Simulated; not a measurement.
**Straining KSrYWO6 (F-43m): density functionals against G0W0**

Does the cheap functional get the change of gap under strain right for KSrYWO6 (F-43m)?

Main program and level: unnamed code; a semilocal functional, HSE06 and G0W0, plane waves, PAW.

This is a report of a sequence of runs, with most program output left out.

## (1) The structure

The structure is cubic, space group F-43m (No. 216). Conventional cell: a = 8.387 Å, b = 8.387 Å, c = 8.387 Å, α = 90.00°, β = 90.00°, γ = 90.00°. K has 12 O at 2.97 Å nearest. Nearest to Sr lie 12 O at 2.97 Å. Nearest to Y lie 6 O at 2.24 Å. W has 6 O at 1.95 Å nearest. O has 1 W at 1.95 Å and 1 Y at 2.24 Å and 2 K at 2.97 Å and 2 Sr at 2.97 Å nearest. Farther neighbours and most contacts between anions are not listed.

The start is the Materials Project's (PBE, PBE+U or r2SCAN) relaxed structure. Spin-orbit coupling is left out unless a step names it.

## (2) Unstrained: relaxing the ions

A relaxation at this level of theory: leftover forces would pass straight into the levels.

This step: DFT, PBE, plane waves, PAW; PAW set soft_1.

The input, input.yaml:

```yaml
crystal:
  lattice:
    - [0.0, 4.19349146, 4.19349146]
    - [4.19349146, 0.0, 4.19349146]
    - [4.19349146, 4.19349146, 0.0]
  atoms:
    - { symbol: K, position: [0.25, 0.25, 0.25] }
    - { symbol: Sr, position: [0.75, 0.75, 0.75] }
    - { symbol: "Y", position: [0.5, 0.5, 0.5] }
    - { symbol: W, position: [0.0, 0.0, 0.0] }
    - { symbol: O, position: [0.76724227, 0.23275773, 0.23275773] }
    - { symbol: O, position: [0.23275773, 0.76724227, 0.76724227] }
    - { symbol: O, position: [0.76724227, 0.76724227, 0.23275773] }
    - { symbol: O, position: [0.23275773, 0.23275773, 0.76724227] }
    - { symbol: O, position: [0.23275773, 0.76724227, 0.23275773] }
    - { symbol: O, position: [0.76724227, 0.23275773, 0.76724227] }
kpoints:
  mp_grid: { grid: [4, 4, 4] }
hamiltonian:
  xc: pbe
  pseudopotentials: { kind: paw, paw: { folder: soft_1 } }
scf:
  occupations: { method: fermi_dirac, width: 0.02 }
relax:
  f_tol: 0.01
```

Launch:

```
$ dft run input.yaml --threads 2 --pin off --max-ram 92160MiB --backend cuda --events-out ev --progress --plain --runs-dir out --devices 1 --max-vram 13GiB
```

It took 15 s on 1 × NVIDIA H100 80GB HBM3 (shared by 6 runs) with 2 threads of AMD EPYC 7R13 (Zen 3), shared host; peak memory 0.99 GiB; 7 s of CPU time.

Step by step:

| step | energy less that of the first step (eV) | largest force component (eV/Å) |
| --- | --- | --- |
| 1 | 0.0000 | 0.4326 |
| 2 | -0.0133 | 0.0980 |
| 3 | -0.0140 | 0.0001 |
| 4 | -0.0140 | 0.0001 |

The run keeps the 24 symmetry operations that it works with, so distortions that break them were not tested.

The atoms that moved most (Å):

| atom | dx | dy | dz | length |
| --- | --- | --- | --- | --- |
| O5 | -0.011 | 0.000 | 0.000 | 0.011 |
| O9 | 0.000 | -0.011 | 0.000 | 0.011 |
| O8 | 0.000 | 0.000 | -0.011 | 0.011 |
| O6 | 0.011 | 0.000 | 0.000 | 0.011 |
| O10 | 0.000 | 0.011 | 0.000 | 0.011 |
| O7 | 0.000 | 0.000 | 0.011 | 0.011 |

Final coordinates:

```cif
data_structure
_symmetry_space_group_name_H-M 'P 1'
_symmetry_Int_Tables_number 1
_cell_length_a 5.9305
_cell_length_b 5.9305
_cell_length_c 5.9305
_cell_angle_alpha 60.000
_cell_angle_beta 60.000
_cell_angle_gamma 60.000
_cell_volume 147.49
loop_
_atom_site_label
_atom_site_type_symbol
_atom_site_fract_x
_atom_site_fract_y
_atom_site_fract_z
_atom_site_occupancy
K1 K 0.25000 0.25000 0.25000 1
Sr2 Sr 0.75000 0.75000 0.75000 1
Y3 Y 0.50000 0.50000 0.50000 1
W4 W 0.00000 0.00000 0.00000 1
O5 O 0.76852 0.23148 0.23148 1
O6 O 0.23148 0.76852 0.76852 1
O7 O 0.76852 0.76852 0.23148 1
O8 O 0.23148 0.23148 0.76852 1
O9 O 0.23148 0.76852 0.23148 1
O10 O 0.76852 0.23148 0.76852 1
```

## (3) Unstrained: PBE

The input, input.yaml:

```yaml
crystal:
  lattice:
    - [0.0, 4.19349146, 4.19349146]
    - [4.19349146, 0.0, 4.19349146]
    - [4.19349146, 4.19349146, 0.0]
  atoms:
    - { symbol: K, position: [0.25, 0.25, 0.25] }
    - { symbol: Sr, position: [0.75, 0.75, 0.75] }
    - { symbol: "Y", position: [0.5, 0.5, 0.5] }
    - { symbol: W, position: [0.0, 0.0, 0.0] }
    - { symbol: O, position: [0.7685208508, 0.2314791492, 0.2314791492] }
    - { symbol: O, position: [0.2314791492, 0.7685208508, 0.7685208508] }
    - { symbol: O, position: [0.7685208508, 0.7685208508, 0.2314791492] }
    - { symbol: O, position: [0.2314791492, 0.2314791492, 0.7685208508] }
    - { symbol: O, position: [0.2314791492, 0.7685208508, 0.2314791492] }
    - { symbol: O, position: [0.7685208508, 0.2314791492, 0.7685208508] }
kpoints:
  mp_grid: { grid: [6, 6, 6] }
  band_path:
    path:
      - [0.0, 0.0, 0.0]
      - [-0.5, -0.5, 0.0]
      - [-0.375, -0.375, 0.25]
      - [-0.375, 0.0, 0.375]
      - [0.0, 0.0, 0.5]
      - [-0.5, -0.25, 0.25]
      - [-0.2, -0.2, 0.0]
    npoints: 1
hamiltonian:
  xc: pbe
  pseudopotentials: { kind: paw, paw: { folder: soft_1 } }
scf:
  occupations: { method: fermi_dirac, width: 0.02 }
  n_extra_bands: 7
output:
  eigenvalues: true
  forces: true
  stress: true
  write_density: true
  write_potential: true
  elf: true
  volumetric_format: npy
```

It took 13 s on 1 × NVIDIA H100 80GB HBM3 (shared by 6 runs) with 2 threads; peak memory 1 GiB; 8.4 s of CPU time.

This step gave:

* pressure: -2.311 GPa
* gap: 2.512 eV
* valence top at: Γ
* conduction bottom at: X
* least direct gap: 2.551 eV

The gap is indirect, with the least direct gap 0.04 eV higher.

## (4) Unstrained: G0W0

G0W0 replaces the xc potential by the self-energy, built once from these orbitals. Only a window of levels is corrected, while the sums run over the empty bands that the input names. This step takes PAW set soft_1 files.

This step: G0W0 on PBE, plane waves, PAW; PAW set soft_1.

input.yaml, the sections that differ from step 3:

```yaml
kpoints:
  mp_grid: { grid: [4, 4, 4] }
scf:
  occupations: { method: fixed }
gw:
  n_empty_bands: 554
  ecut_chi: 140
  qp_bands: [v3, c3]
  qp_kpoints: band_edges
  screening: { model: contour_deformation }
# crystal, hamiltonian: as in step 3
# output: removed
```

The job ended after 43 s (1 × NVIDIA H100 80GB HBM3 (shared by 6 runs) with 2 threads; peak memory 1.9 GiB).

Numbers from this step:

| Quantity | Value |
| --- | --- |
| bands summed | 594 |
| RPA ε∞ on this mesh (eigenvalues) | 4.344, 4.344, 4.344 |
| plane waves in the screening matrix | 537 |
| q-points in the mesh | 64 |
| G0W0 gap on the mesh | 3.830 eV |
| k of the valence top | 0, 0, 0 |
| k of the conduction bottom | 0, -0.5, -0.5 |
| starting gap on the mesh | 2.511 eV |
| Z at the valence top | 0.7245 |
| Z at the conduction bottom | 0.7905 |
| least direct G0W0 gap on the computed points | 3.874 eV |

The gap on the mesh goes from 2.51 eV to 3.83 eV, a correction of +1.32 eV. Between the two edge states, bare exchange in place of the xc potential would open the gap by 10.21 eV, and correlation takes back 8.90 eV.

## (5) Unstrained: HSE06

The screened hybrid is the usual rung above semilocal functionals: a quarter of exact exchange, cut off beyond a few ångström.

This step: DFT, HSE06, plane waves, PAW; PAW set soft_1.

Edit input.yaml of step 4 so:

```diff
@@ -18,4 +18,14 @@
   mp_grid: { grid: [4, 4, 4] }
+  band_path:
+    path:
+      - [0.0, 0.0, 0.0]
+      - [-0.5, -0.5, 0.0]
+      - [-0.375, -0.375, 0.25]
+      - [-0.375, 0.0, 0.375]
+      - [0.0, 0.0, 0.5]
+      - [-0.5, -0.25, 0.25]
+      - [-0.2, -0.2, 0.0]
+    npoints: 1
 hamiltonian:
-  xc: pbe
+  xc: hse06
   pseudopotentials: { kind: paw, paw: { folder: soft_1 } }
@@ -23,7 +33,8 @@
   occupations: { method: fixed }
-gw:
-  n_empty_bands: 554
-  ecut_chi: 140
-  qp_bands: [v3, c3]
-  qp_kpoints: band_edges
-  screening: { model: contour_deformation }
+  n_extra_bands: 7
+output:
+  eigenvalues: true
+  write_density: true
+  write_potential: true
+  elf: true
+  volumetric_format: npy
```

It took 47 s on 1 × NVIDIA H100 80GB HBM3 (shared by 6 runs) with 2 threads; peak memory 1.4 GiB.

Numbers from this step:

```
gap                     : 3.851 eV
valence top at          : Γ
conduction bottom at    : X
least direct gap        : 3.888 eV
exact-exchange fraction : 0.25
```

The gap stands +1.34 eV against PBE.

## (6) Hydrostatic +3.0 %: relaxing the ions

This step: DFT, PBE, plane waves, PAW; PAW set soft_1.

The cell differs from the one that the last finished run ended in (a 5.930 → 6.108 Å, b 5.930 → 6.108 Å, c 5.930 → 6.108 Å).

The input, input.yaml:

```yaml
crystal:
  lattice:
    - [0.0, 4.3192962038, 4.3192962038]
    - [4.3192962038, 0.0, 4.3192962038]
    - [4.3192962038, 4.3192962038, 0.0]
  atoms:
    - { symbol: K, position: [0.25, 0.25, 0.25] }
    - { symbol: Sr, position: [0.75, 0.75, 0.75] }
    - { symbol: "Y", position: [0.5, 0.5, 0.5] }
    - { symbol: W, position: [0.0, 0.0, 0.0] }
    - { symbol: O, position: [0.7685208508, 0.2314791492, 0.2314791492] }
    - { symbol: O, position: [0.2314791492, 0.7685208508, 0.7685208508] }
    - { symbol: O, position: [0.7685208508, 0.7685208508, 0.2314791492] }
    - { symbol: O, position: [0.2314791492, 0.2314791492, 0.7685208508] }
    - { symbol: O, position: [0.2314791492, 0.7685208508, 0.2314791492] }
    - { symbol: O, position: [0.7685208508, 0.2314791492, 0.7685208508] }
kpoints:
  mp_grid: { grid: [4, 4, 4] }
hamiltonian:
  xc: pbe
  pseudopotentials: { kind: paw, paw: { folder: soft_1 } }
scf:
  occupations: { method: fermi_dirac, width: 0.02 }
relax:
  f_tol: 0.01
```

Wall time 14 s (1 × NVIDIA H100 80GB HBM3 (shared by 6 runs) with 2 threads); peak memory 1 GiB.

The steps of the relaxation:

| step | energy less that of the first step (eV) | largest force component (eV/Å) |
| --- | --- | --- |
| 1 | 0.0000 | 0.8063 |
| 2 | -0.0604 | 0.1654 |
| 3 | -0.0629 | 0.0001 |
| 4 | -0.0629 | 0.0002 |

Forces are held to the 24 operations that the run works with; a distortion that breaks them can't arise in this run.

The atoms that moved most (Å):

```
atom      dx      dy      dz  length
  O7   0.000   0.000   0.026   0.026
  O8   0.000   0.000  -0.026   0.026
  O5  -0.026   0.000   0.000   0.026
  O9   0.000  -0.026   0.000   0.026
 O10   0.000   0.026   0.000   0.026
  O6   0.026   0.000   0.000   0.026
```

## (7) Hydrostatic +3.0 %: PBE

The input, input.yaml:

```yaml
crystal:
  lattice:
    - [0.0, 4.3192962038, 4.3192962038]
    - [4.3192962038, 0.0, 4.3192962038]
    - [4.3192962038, 4.3192962038, 0.0]
  atoms:
    - { symbol: K, position: [0.25, 0.25, 0.25] }
    - { symbol: Sr, position: [0.75, 0.75, 0.75] }
    - { symbol: "Y", position: [0.5, 0.5, 0.5] }
    - { symbol: W, position: [0.0, 0.0, 0.0] }
    - { symbol: O, position: [0.7714922357, 0.2285077643, 0.2285077643] }
    - { symbol: O, position: [0.2285077643, 0.7714922357, 0.7714922357] }
    - { symbol: O, position: [0.7714922357, 0.7714922357, 0.2285077643] }
    - { symbol: O, position: [0.2285077643, 0.2285077643, 0.7714922357] }
    - { symbol: O, position: [0.2285077643, 0.7714922357, 0.2285077643] }
    - { symbol: O, position: [0.7714922357, 0.2285077643, 0.7714922357] }
kpoints:
  mp_grid: { grid: [6, 6, 6] }
  band_path:
    path:
      - [0.0, 0.0, 0.0]
      - [-0.5, -0.5, 0.0]
      - [-0.375, -0.375, 0.25]
      - [-0.375, 0.0, 0.375]
      - [0.0, 0.0, 0.5]
      - [-0.5, -0.25, 0.25]
      - [-0.2, -0.2, 0.0]
    npoints: 1
hamiltonian:
  xc: pbe
  pseudopotentials: { kind: paw, paw: { folder: soft_1 } }
scf:
  occupations: { method: fermi_dirac, width: 0.02 }
  n_extra_bands: 7
output:
  eigenvalues: true
  forces: true
  stress: true
```

It took 12 s on 1 × NVIDIA H100 80GB HBM3 (shared by 6 runs) with 2 threads; peak memory 0.98 GiB; 7.1 s of CPU time.

Numbers from this step:

```yaml
pressure: -11.22 GPa
gap: 2.356 eV
valence_top_at: Γ
conduction_bottom_at: X
least_direct_gap: 2.391 eV
```

The gap is indirect, with the least direct gap 0.04 eV higher. The pressure of -11 GPa says that this functional would shrink the cell; it is kept.

## (8) Hydrostatic +3.0 %: G0W0

This step: G0W0 on PBE, plane waves, PAW; PAW set soft_1.

input.yaml, the sections that differ from step 7:

```yaml
kpoints:
  mp_grid: { grid: [4, 4, 4] }
scf:
  occupations: { method: fixed }
gw:
  n_empty_bands: 554
  ecut_chi: 140
  qp_bands: [v3, c3]
  qp_kpoints: band_edges
  screening: { model: contour_deformation }
# crystal, hamiltonian: as in step 7
# output: removed
```

Wall time 45 s (1 × NVIDIA H100 80GB HBM3 (shared by 6 runs) with 2 threads); peak memory 2 GiB; 68 s of CPU time.

This step gave:

```yaml
bands_summed: 594
rpa_eps_infinity_on_this_mesh_eigenvalues: 4.348, 4.348, 4.348
plane_waves_in_the_screening_matrix: 609
g0w0_gap_on_the_mesh: 3.601 eV
k_of_the_valence_top: 0, 0, 0
k_of_the_conduction_bottom: 0, -0.5, -0.5
starting_gap_on_the_mesh: 2.355 eV
least_direct_g0w0_gap_on_the_computed_points: 3.641 eV
```

The gap on the mesh goes from 2.36 eV to 3.60 eV, a correction of +1.25 eV. Between the two edge states, bare exchange in place of the xc potential would open the gap by 10.15 eV, and correlation takes back 8.91 eV.

## (9) Hydrostatic +3.0 %: HSE06

This step: DFT, HSE06, plane waves, PAW; PAW set soft_1.

Edit input.yaml of step 8 so:

```diff
@@ -18,4 +18,14 @@
   mp_grid: { grid: [4, 4, 4] }
+  band_path:
+    path:
+      - [0.0, 0.0, 0.0]
+      - [-0.5, -0.5, 0.0]
+      - [-0.375, -0.375, 0.25]
+      - [-0.375, 0.0, 0.375]
+      - [0.0, 0.0, 0.5]
+      - [-0.5, -0.25, 0.25]
+      - [-0.2, -0.2, 0.0]
+    npoints: 1
 hamiltonian:
-  xc: pbe
+  xc: hse06
   pseudopotentials: { kind: paw, paw: { folder: soft_1 } }
@@ -23,7 +33,4 @@
   occupations: { method: fixed }
-gw:
-  n_empty_bands: 554
-  ecut_chi: 140
-  qp_bands: [v3, c3]
-  qp_kpoints: band_edges
-  screening: { model: contour_deformation }
+  n_extra_bands: 7
+output:
+  eigenvalues: true
```

Elapsed: 43 s, on 1 × NVIDIA H100 80GB HBM3 (shared by 6 runs) with 2 threads; peak memory 1.4 GiB.

Numbers from this step:

```yaml
gap: 3.662 eV
valence_top_at: Γ
conduction_bottom_at: X
least_direct_gap: 3.697 eV
```

The gap stands +1.31 eV against PBE.

## (10) Hydrostatic -1.0 %: relaxing the ions

This step: DFT, PBE, plane waves, PAW; PAW set soft_1.

The cell differs from the one that the last finished run ended in (a 6.108 → 5.871 Å, b 6.108 → 5.871 Å, c 6.108 → 5.871 Å).

The input, input.yaml:

```yaml
crystal:
  lattice:
    - [0.0, 4.1515565454, 4.1515565454]
    - [4.1515565454, 0.0, 4.1515565454]
    - [4.1515565454, 4.1515565454, 0.0]
  atoms:
    - { symbol: K, position: [0.25, 0.25, 0.25] }
    - { symbol: Sr, position: [0.75, 0.75, 0.75] }
    - { symbol: "Y", position: [0.5, 0.5, 0.5] }
    - { symbol: W, position: [0.0, 0.0, 0.0] }
    - { symbol: O, position: [0.7685208508, 0.2314791492, 0.2314791492] }
    - { symbol: O, position: [0.2314791492, 0.7685208508, 0.7685208508] }
    - { symbol: O, position: [0.7685208508, 0.7685208508, 0.2314791492] }
    - { symbol: O, position: [0.2314791492, 0.2314791492, 0.7685208508] }
    - { symbol: O, position: [0.2314791492, 0.7685208508, 0.2314791492] }
    - { symbol: O, position: [0.7685208508, 0.2314791492, 0.7685208508] }
kpoints:
  mp_grid: { grid: [4, 4, 4] }
hamiltonian:
  xc: pbe
  pseudopotentials: { kind: paw, paw: { folder: soft_1 } }
scf:
  occupations: { method: fermi_dirac, width: 0.02 }
relax:
  f_tol: 0.01
```

It took 16 s on 1 × NVIDIA H100 80GB HBM3 (shared by 6 runs) with 2 threads; peak memory 0.99 GiB; 12 s of CPU time.

The steps of the relaxation:

```csv
step,energy less that of the first step (eV),largest force component (eV/Å)
1,0.0000,0.3326
2,-0.0070,0.0718
3,-0.0074,0.0001
4,-0.0074,0.0001
```

Forces are held to the 24 operations that the run works with; a distortion that breaks them can't arise in this run.

## (11) Hydrostatic -1.0 %: PBE

The input, input.yaml:

```yaml
crystal:
  lattice:
    - [0.0, 4.1515565454, 4.1515565454]
    - [4.1515565454, 0.0, 4.1515565454]
    - [4.1515565454, 4.1515565454, 0.0]
  atoms:
    - { symbol: K, position: [0.25, 0.25, 0.25] }
    - { symbol: Sr, position: [0.75, 0.75, 0.75] }
    - { symbol: "Y", position: [0.5, 0.5, 0.5] }
    - { symbol: W, position: [0.0, 0.0, 0.0] }
    - { symbol: O, position: [0.7676249389, 0.2323750611, 0.2323750611] }
    - { symbol: O, position: [0.2323750611, 0.7676249389, 0.7676249389] }
    - { symbol: O, position: [0.7676249389, 0.7676249389, 0.2323750611] }
    - { symbol: O, position: [0.2323750611, 0.2323750611, 0.7676249389] }
    - { symbol: O, position: [0.2323750611, 0.7676249389, 0.2323750611] }
    - { symbol: O, position: [0.7676249389, 0.2323750611, 0.7676249389] }
kpoints:
  mp_grid: { grid: [6, 6, 6] }
  band_path:
    path:
      - [0.0, 0.0, 0.0]
      - [-0.5, -0.5, 0.0]
      - [-0.375, -0.375, 0.25]
      - [-0.375, 0.0, 0.375]
      - [0.0, 0.0, 0.5]
      - [-0.5, -0.25, 0.25]
      - [-0.2, -0.2, 0.0]
    npoints: 1
hamiltonian:
  xc: pbe
  pseudopotentials: { kind: paw, paw: { folder: soft_1 } }
scf:
  occupations: { method: fermi_dirac, width: 0.02 }
  n_extra_bands: 7
output:
  eigenvalues: true
  forces: true
  stress: true
```

Elapsed: 12 s, on 1 × NVIDIA H100 80GB HBM3 (shared by 6 runs) with 2 threads; peak memory 0.96 GiB.

This step gave:

```
pressure             : 1.732 GPa
gap                  : 2.567 eV
valence top at       : Γ
conduction bottom at : X
least direct gap     : 2.604 eV
```

The gap is indirect, with the least direct gap 0.04 eV higher.

## (12) Hydrostatic -1.0 %: G0W0

This step: G0W0 on PBE, plane waves, PAW; PAW set soft_1.

input.yaml, the sections that differ from step 11:

```yaml
kpoints:
  mp_grid: { grid: [4, 4, 4] }
scf:
  occupations: { method: fixed }
gw:
  n_empty_bands: 554
  ecut_chi: 140
  qp_bands: [v3, c3]
  qp_kpoints: band_edges
  screening: { model: contour_deformation }
# crystal, hamiltonian: as in step 11
# output: removed
```

Elapsed: 40 s, on 1 × NVIDIA H100 80GB HBM3 (shared by 6 runs) with 2 threads; peak memory 1.9 GiB.

This step gave:

```yaml
bands_summed: 594
rpa_eps_infinity_on_this_mesh_eigenvalues: 4.347, 4.347, 4.347
plane_waves_in_the_screening_matrix: 537
g0w0_gap_on_the_mesh: 3.908 eV
k_of_the_valence_top: 0, 0, 0
k_of_the_conduction_bottom: 0, -0.5, -0.5
starting_gap_on_the_mesh: 2.567 eV
least_direct_g0w0_gap_on_the_computed_points: 3.949 eV
```

The gap on the mesh goes from 2.57 eV to 3.91 eV, a correction of +1.34 eV. Between the two edge states, bare exchange in place of the xc potential would open the gap by 10.24 eV, and correlation takes back 8.90 eV.

## (13) Hydrostatic -1.0 %: HSE06

This step: DFT, HSE06, plane waves, PAW; PAW set soft_1.

Edit input.yaml of step 12 so:

```diff
@@ -18,4 +18,14 @@
   mp_grid: { grid: [4, 4, 4] }
+  band_path:
+    path:
+      - [0.0, 0.0, 0.0]
+      - [-0.5, -0.5, 0.0]
+      - [-0.375, -0.375, 0.25]
+      - [-0.375, 0.0, 0.375]
+      - [0.0, 0.0, 0.5]
+      - [-0.5, -0.25, 0.25]
+      - [-0.2, -0.2, 0.0]
+    npoints: 1
 hamiltonian:
-  xc: pbe
+  xc: hse06
   pseudopotentials: { kind: paw, paw: { folder: soft_1 } }
@@ -23,7 +33,4 @@
   occupations: { method: fixed }
-gw:
-  n_empty_bands: 554
-  ecut_chi: 140
-  qp_bands: [v3, c3]
-  qp_kpoints: band_edges
-  screening: { model: contour_deformation }
+  n_extra_bands: 7
+output:
+  eigenvalues: true
```

Wall time 43 s (1 × NVIDIA H100 80GB HBM3 (shared by 6 runs) with 2 threads); peak memory 1.4 GiB.

Numbers from this step:

```
gap                  : 3.918 eV
valence top at       : Γ
conduction bottom at : X
least direct gap     : 3.952 eV
```

The gap stands +1.35 eV against PBE.

(Continued in part 2 of 3.)

[Paths, hosts, dates, memory and timing lines, banners, echoed tables and standing remarks are left out of the program output.]

[Logs are printed without paths, hosts, clocks, repeated set-up lines and the standing remarks that a program may print on its own settings, such as how far it seeks lower states.]

[Runs of the session that timed out or met a known fault of the program may be left out.]

[Cells called generated may have been cut or substituted from an entry of the Crystallography Open Database or the Materials Project.]

[Hosts, paths, dates, database ids (printed as entryN), source tags and the programs' standing remarks are cut or masked in the printed files.]
